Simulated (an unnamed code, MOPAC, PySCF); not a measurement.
System: BiCl$_{2}$, net charge 0, doublet state. SMILES: [Cl][Bi][Cl]
Geometry: optimised at B3LYP-D3(BJ)/def2-TZVP (unnamed code).

Quantity: vertical electron affinity to the singlet, in eV. Terms: frozen cores in correlated levels (noble-gas shells and the d and f shells of earlier blocks); UHF or UKS for open shells; PM7 with its own dispersion and hydrogen-bond terms; 6-31G* and kin with 6d, 5d where marked; no spin-orbit coupling; no dispersion term unless named; def2 sets with scalar-relativistic core potentials past Kr; LANL2DZ with its own core potentials from Na on; each state is the SCF solution reached for its charge and spin. First-principles rows: single points at B3LYP-D3(BJ) geometries (unnamed code). Semi-empirical rows: differences of heats of formation at the shared geometry for vertical values.

```json
[
 {"level": "PM3", "program": "MOPAC", "vertical electron affinity to the singlet (eV)": "2.83"},
 {"level": "PM6", "program": "MOPAC", "vertical electron affinity to the singlet (eV)": "2.12"},
 {"level": "PM7", "program": "MOPAC", "vertical electron affinity to the singlet (eV)": "3.42"},
 {"level": "HF/6-31G* with LANL2DZ past Ar", "program": "unnamed code", "vertical electron affinity to the singlet (eV)": "1.15"},
 {"level": "PBE/6-31G* with LANL2DZ past Ar", "program": "unnamed code", "vertical electron affinity to the singlet (eV)": "1.50"},
 {"level": "B3LYP/6-31G* with LANL2DZ past Ar", "program": "unnamed code", "vertical electron affinity to the singlet (eV)": "1.66"},
 {"level": "M06-2X/6-31G* with LANL2DZ past Ar (5d)", "program": "PySCF", "vertical electron affinity to the singlet (eV)": "1.85"},
 {"level": "MP2/6-31G* with LANL2DZ past Ar", "program": "unnamed code", "vertical electron affinity to the singlet (eV)": "1.08"},
 {"level": "PBE/def2-TZVPD", "program": "unnamed code", "vertical electron affinity to the singlet (eV)": "1.57"}
]
```

No value to compare with is used here. The 8 habitual levels span 1.08 (MP2/6-31G* with LANL2DZ past Ar) to 3.42 eV (PM7); PBE/def2-TZVPD gives 1.57.

The levels are drawn from those run, B3LYP/6-31G* more often than the rest, none by its result; runs whose electronic state is in doubt are left out.
